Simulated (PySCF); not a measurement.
Computed shifts of a molecule C2H6O2Si2, PBE/pcSseg-1 in PySCF, GIAO, gas phase, atoms alike by connectivity averaged where their shifts nearly agree, in ppm (number of nuclei): ¹³C: 133.8 (2). ²⁹Si: -34.1 (2). ¹H: 6.01 (2), 5.93 (2), 5.73 (2). References: ¹³C against TMS (σ = 182.0 ppm); ¹⁷O against H2O (σ = 334.3 ppm); ²⁹Si against TMS (σ = 335.4 ppm); ¹H against TMS (σ = 31.49 ppm), references at their B3LYP-D3(BJ)/def2-TZVP geometries, non-relativistic. The structure is a stationary point at B3LYP-D3(BJ)/def2-SVP. One conformer was computed; it need not be the lowest.

**Question.** Pick the molecule that these values belong to.
(A) O=C1C[SiH2][Si@H]1O
(B) O=C[C@@H]1O[SiH2][SiH2]1
(C) O=CC1[SiH2]O[SiH2]1
(D) C1=CO[SiH2][SiH2]O1

**Answer.** D, C1=CO[SiH2][SiH2]O1
